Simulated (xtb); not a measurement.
Input for xtb: GFN1-xTB on C5H12 (SMILES CCC(C)C), a point of a torsion scan.

```
$ xtb mol.xyz --gfn 1 --sp --chrg 0 --uhf 0
17

C      1.67015104     0.80352898     0.09774406
C      0.70115582     0.22119544     1.12175240
C     -0.60995419    -0.35716924     0.54488876
C     -0.52157388    -1.87883204     0.42648389
C     -1.02945626     0.26275121    -0.78454119
H      2.57722629     1.13257531     0.60126845
H      1.94982404     0.05862408    -0.64400449
H      1.23849156     1.65900760    -0.41302777
H      0.45182716     1.01788527     1.82785072
H      1.20954962    -0.56090921     1.68775698
H     -1.40496295    -0.14068006     1.26969322
H      0.28332120    -2.16285545    -0.24899518
H     -1.45205169    -2.28693472     0.03751145
H     -0.33094582    -2.32857160     1.39796936
H     -0.31982161     0.02249006    -1.57154813
H     -1.10796743     1.34397457    -0.69948978
H     -2.00345293    -0.12424147    -1.07757841
```

The head of its log:

```
[...]
           -------------------------------------------------
          |                Calculation Setup                |
           -------------------------------------------------



           -------------------------------------------------
          |                 G F N 1 - x T B                 |
           -------------------------------------------------

        Reference                      10.1021/acs.jctc.7b00118
      * Hamiltonian:
        H0-scaling (s, p, d)           1.850000    2.250000    2.000000
        zeta-weighting                 0.000000
      * Dispersion:
        s8                             2.400000
        a1                             0.630000
        a2                             5.000000
        s9                             0.000000
      * Repulsion:
        kExp                           1.500000
        rExp                           1.000000
      * Coulomb:
        alpha                          2.000000
        third order                    atomic
        anisotropic                    false
      * Halogen bond correction:
        rad-scale                      1.300000
        damping                        0.440000


          ...................................................
          :                      SETUP                      :
          :.................................................:
          :  # basis functions                  44          :
          :  # atomic orbitals                  44          :
          :  # shells                           34          :
          :  # electrons                        32          :
          :  # halogen bonds                     0          :
          :  max. iterations                   250          :
          :  Hamiltonian                  GFN1-xTB          :
          :  restarted?                      false          :
          :  GBSA solvation                  false          :
          :  PC potential                    false          :
          :  electronic temp.          300.0000000     K    :
          :  accuracy                    1.0000000          :
          :  -> integral cutoff          0.2500000E+02      :
          :  -> integral neglect         0.1000000E-07      :
          :  -> SCF convergence          0.1000000E-05 Eh   :
          :  -> wf. convergence          0.2000000E-04 e    :
          :  Broyden damping             0.4000000          :
          :  net charge                          0          :
          :  unpaired electrons                  0          :
          ...................................................

 iter      E             dE          RMSdq      gap      omega  full diag
   1    -17.2778691 -0.172779E+02  0.769E+00    8.28       0.0  T
   2    -17.3038805 -0.260113E-01  0.469E+00    8.73       1.0  T
```

Question: What total energy does the run end on?

Answer: -17.0619 hartree.
